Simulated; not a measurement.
## A self-consistent single point of WSi2 (I4/mmm, 3 atoms in the cell) with the unnamed code

Computed with LDA (PW92), PAW files made with PBE (plane waves; the unnamed code).

The input file:

Input for the unnamed code:
```yaml
crystal:
  lattice:
    - [-1.64448300, 1.64448300, 4.01130900]
    - [1.64448300, -1.64448300, 4.01130900]
    - [1.64448300, 1.64448300, -4.01130900]
  atoms:
    - { symbol: Si, position: [0.66500000, 0.66500000, 0.00000000] }
    - { symbol: Si, position: [0.33500000, 0.33500000, 0.00000000] }
    - { symbol: W, position: [0.00000000, 0.00000000, 0.00000000] }
basis:
  ecutwfc: 420.0
kpoints:
  mp_grid: { grid: [10, 10, 10] }
hamiltonian:
  xc: lda
  pseudopotentials: { paw: { folder: ./paw }, kind: paw }
scf:
  occupations: { method: cold, width: 0.272 }
output:
  forces: true
  eigenvalues: true
  stress: true
```

Log, with long lists cut:

```
Pseudopotentials: kind: paw
Pseudopotential: Si, paw, valence charge 4
Pseudopotential: W, paw, valence charge 14
Crystal: 3 atoms, lattice volume = 43.392 Å³
Basis set: ecut = 420 eV, 849 PW (Γ)
Bands: 15, of which v1, the nominal top of the filled ones, is band 11 counted from 1 (10 counted from 0)
Symmetry: 16 space group operations
Space group: I4/mmm (ITA 139), of the structure as read, at distance tolerance 3.5e-5 Å
k-points: 102 of 1000
PAW frozen core: Si, regenerated for the run's functional, and the local potential with it
PAW frozen core: W, regenerated for the run's functional, and the local potential with it
Initial density: superposition of atomic densities (chi_scale 0.1, normalization cell, long waves kept (reshape's long-wave potential 0.00 eV rms))
Initial wavefunctions: pseudopotential atomic-orbital guess
Eigensolver: davidson
Functional: x = slater, c = lda
SCF iter   1: F=—  HF=-11349.368722 eV  |F-HF|=—  |Δ(HF+E_count)|=         —  Δρ=4.69e-2  dr2=1.07e0  ethr=3.10e-3  ⟨swp⟩=5.1  Hψ=8607  notcnv=0
all-band conjugate gradients solve this SCF's bands
preconditioner: auto → Kerker (q_TF=auto, 2.436 Å⁻¹)
SCF iter   2: F=—  HF=-11349.115915 eV  |F-HF|=—  |Δ(HF+E_count)|=   2.53e-1  S|Δr|=    0.00e0  Δρ=2.34e-2  dr2=1.87e-1  ethr=3.10e-3  ⟨swp⟩=2.4  Hψ=2873  notcnv=0
SCF iter   3: F=—  HF=-11349.053520 eV  |F-HF|=—  |Δ(HF+E_count)|=   6.24e-2  S|Δr|=    0.00e0  Δρ=7.26e-3  dr2=1.89e-2  ethr=8.52e-4  ⟨swp⟩=2.3  Hψ=2468  notcnv=0
SCF iter   4: F=—  HF=-11349.046897 eV  |F-HF|=—  |Δ(HF+E_count)|=   6.62e-3  S|Δr|=    0.00e0  Δρ=5.79e-4  dr2=9.27e-5  ethr=8.58e-5  ⟨swp⟩=2.7  Hψ=2402  notcnv=0
SCF iter   5: F=—  HF=-11349.046867 eV  |F-HF|=—  |Δ(HF+E_count)|=   3.05e-5  S|Δr|=    0.00e0  Δρ=7.34e-5  dr2=2.24e-6  ethr=4.21e-7  ⟨swp⟩=2.7  Hψ=2583  notcnv=0
SCF iter   6: F=-11349.046866 eV  HF=-11349.046866 eV  |F-HF|=4.58e-8  |Δ(HF+E_count)|=   1.79e-7  S|Δr|=    0.00e0  Δρ=1.44e-5  dr2=9.94e-8  ethr=4.55e-10  ⟨swp⟩=6.4  Hψ=7431  notcnv=0
SCF 1 converged in 6 iterations: F = -11349.046866 eV  dr2 = 9.94e-8
SCF converged after 6 iterations
Stability not checked (fill_not_monotonic)
Free energy (F): -11349.046866 eV
Harris-Foulkes:  -11349.046866 eV  (|F-HF|=4.58e-8)
Internal energy: -11349.053782 eV  (E = F + TS)
E sigma→0 (E₀):  -11349.049172 eV
Entropy (-TS):   0.006916 eV (2.305 meV/atom)
Fermi energy:    15.023311 eV
--- Per-component energies (eV) ---
  E_band       = -113.771302
  E_kinetic    = 506.893495
  E_local      = -942.021266  (includes V_loc(G=0)·N_el)
  E_nonlocal   = 25.343977
  E_hartree    = 398.509540
  E_xc         = -379.886901
  E_vxc        = -330.418092  (∫ρ·V_xc dr)
  E_paw        = -9293.745133  (= ΣΔE_a)
  E_vpaw       = -170.593443  (= ΣTr[D̂ρ^β])
  E_aug_tail   = 0.000223  (compensation charges beyond the density's cutoff)
  E_ewald      = -1664.599628
  E_core_change = 0.451911  (= ΣΔE_core)
  E_smearing   = 0.006916  (= −TS)
  E_closure    = -0.000000  (closes the sum)
  Σ components = -11349.046866   (vs F -11349.046866, Δ=0.00e0)
--- Forces (eV/Å), atoms counted from 1 ---
  atom   1  Si     0.00000000    -0.00000000    -0.18968476
  atom   2  Si    -0.00000000    -0.00000000     0.18968476
  atom   3  W     -0.00000000     0.00000000     0.00000000
  max |Σ_I F_I| component: 1.11e-16 eV/Å
--- Stress (GPa, compression-positive) ---
      -18.046206      -0.000000       0.000000
       -0.000000     -18.046206       0.000000
        0.000000      -0.000000     -20.065240
  P = ⅓ Tr σ = -18.7192 GPa (-187.192 kbar)
  The stress holds the Pulay correction. Without it, at fixed plane waves, as pw.x and ABINIT print it: P = -18.7414 GPa
--- Band table (eV; the first three rows and the last of 102) ---
  k-point 0: bands = ["-58.8637", "-23.0610", "-23.0610", "-23.0554", "1.6451", "8.6992", "11.2526", "12.0483", "12.4489", "12.4489", "15.6105", "17.4101", "17.9764", "17.9764", "18.3555"]
  k-point 1: bands = ["-58.8627", "-23.0762", "-23.0746", "-23.0524", "1.9471", "8.9682", "10.6049", "11.7874", "12.1062", "13.1372", "14.3435", "17.0529", "18.1226", "18.1675", "18.8936"]
  k-point 2: bands = ["-58.8600", "-23.1145", "-23.1102", "-23.0449", "2.8111", "9.5479", "9.9129", "10.5759", "12.3148", "12.5014", "13.4335", "17.2899", "18.4798", "18.5186", "18.6505"]
  k-point 101: bands = ["-58.8636", "-23.0668", "-23.0619", "-23.0619", "3.7587", "4.5377", "11.6056", "12.6936", "14.2895", "14.2895", "14.5945", "14.5945", "15.7579", "19.0215", "19.2429"]
```

The run converged in 6 iterations.

The starting cell has typed, rounded lattice constants, without a prior relaxation at this level. Its lattice was rescaled by a random factor within 2.5 % of one. Spin-orbit coupling is off. Spin polarisation is off. With a pressure of about -19 GPa the cell is away from its equilibrium volume at this level. The unnamed code's pressure includes its estimate of the finite-basis (Pulay) stress.
